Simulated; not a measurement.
**Step by step: reaction energy**

Consider the reaction energy. Reaction: MnO (R-3m) + H2S (gas) → MnS (distorted rock salt) + H2O (gas). A negative value means that the right-hand side lies lower.

MnS (distorted rock salt, R-3m), 4 atoms in the cell; spin state with PBE: moments up on 1 and down on 1 atoms, net moment 0.0 μB a cell. Conventional cell: a = 3.641 Å, b = 3.641 Å, c = 8.828 Å, α = 90.00°, β = 90.00°, γ = 120.00°.

MnO (R-3m), 4 atoms in the cell; spin state with PBE: moments up on 1 and down on 1 atoms, net moment 0.0 μB a cell. Conventional cell: a = b = 3.1827 Å, c = 7.4439 Å, α = β = 90.00°, γ = 120.00°.

Setting: static, neutral cells (PAW) whose structures rest at the PBE level. The program runs with its default PAW set. Other levels take these structures, unless marked own geometry. A dispersion term (D3(BJ), or D4 for r2SCAN) was computed beside these levels and is taken off wherever the name lacks it. The PAW files were made for PBE and serve at the other functionals too. Space groups of crystals are read within 0.01 Å. The d electrons get no Hubbard U. No search over spin orders was made beyond those shown.

Total energies of the cells in eV, at zero smearing width. They compare only within one column; the weights balance every element.

```tsv
cell	atoms	weight	PBE	r2SCAN (own geometry)
MnS (distorted rock salt)	4	+1	-9603.95710	-9623.93706
MnO (R-3m)	4	−1	-8932.66953	-8947.46115
H2O (gas)	3	+2	-599.22149	-600.36904
H2S (gas)	3	−2	-934.09414	-937.98835
```

PBE: (-9603.95710) − (-8932.66953) + 2 × (-599.22149) − 2 × (-934.09414) = -1.542 eV; dividing by 2 gives -0.77 eV.

r2SCAN (own geometry): (-9623.93706) − (-8947.46115) + 2 × (-600.36904) − 2 × (-937.98835) = -1.237 eV; dividing by 2 gives -0.62 eV.

What follows from the PBE value: Per mole of the reaction as written, -0.771 eV × 96.485 = -74.4 kJ.
